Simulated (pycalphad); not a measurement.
Computed with pycalphad from the COST 507 light-alloy database (1999), at 1 atm. The database dates from 1999; later assessments differ in places, in temperatures and in the compounds included. Amounts are mole fractions of atoms. Diffusion is slow at the low end, where real alloys seldom reach equilibrium.

**Question.** Give the equilibrium state of Ta-46.7Ti (at.%) at 2375 K.

**Answer.** bcc, fraction 0.954, with 46.0 Ti at.%; liquid, fraction 0.046, with 62.1 Ti at.%.

**Question.** Give the equilibrium state of Ta-46.7Ti (at.%) at 500 K.

**Answer.** 
```
T = 500.00 K, P = 101325 Pa, N = 1 mol of atoms
G = -19811 J/mol, H = 5790 J/mol, S = 51.20 J/(mol K)  (SER reference)
chemical potentials (J/mol): Ta -22393, Ti -16864
phase             fraction      x(Ta)      x(Ti)
BCC_A2              0.5598     0.9480     0.0520
HCP_A3              0.4402     0.0053     0.9947
```

BCC_A2 is bcc; HCP_A3 is hcp.
